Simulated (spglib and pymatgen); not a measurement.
**CdAu: one structure**

An unreduced description of a crystal follows.

```
CdAu
1.0
   -3.27563     5.37378     5.28407
    4.43376     0.08941     9.04743
    2.03508     7.49616     6.41780
Au Cd
9 9
Cartesian
  1.00800   8.61321   8.88111
  3.15137  10.53062  16.95046
  0.57123  10.10536  13.48252
  0.19322   3.79233   4.91043
 -0.66399   7.20521  11.06422
  0.56832   6.43370   6.73601
  0.94266  12.32281  15.41426
  2.69943   8.36595  14.59244
  1.51522   5.46659  12.39546
  3.78044   4.11195  11.03984
 -1.61655   7.56432   8.32082
  1.15911   3.65744   7.62467
  3.31748   1.90082   8.74844
 -2.06668   5.31707   6.18959
  1.54085   5.90240   9.57955
  4.20138   6.54009  12.96890
 -0.43461  10.23017  10.73140
  1.96859   8.30809  11.67170
```

What is the symmetry of this crystal? Give space group, standard cell and sites.

Trigonal, point group 3m, Pearson symbol hP18; the primitive cell holds 18 atoms. Sites, in one of the equivalent choices of origin:

Space group P31m (No. 157); a = b = 8.218 Å, c = 5.830 Å, α = β = 90.00°, γ = 120.00°

```csv
atom,site,symmetry,x,y,z
Cd,3c,..m,0.3525,0.3525,0.2088
Cd,3c,..m,0.6869,0.6869,0.9220
Cd,2b,3..,0.3333,0.6667,0.4905
Cd,1a,3.m,0.0000,0.0000,0.6570
Au,3c,..m,0.3601,0.3601,0.7084
Au,3c,..m,0.6904,0.6904,0.4240
Au,2b,3..,0.3333,0.6667,0.9847
Au,1a,3.m,0.0000,0.0000,0.1631
```

Structure: Materials Project mp-16886, relaxed with DFT. (spglib and pymatgen; tolerance 0.01 Å.)
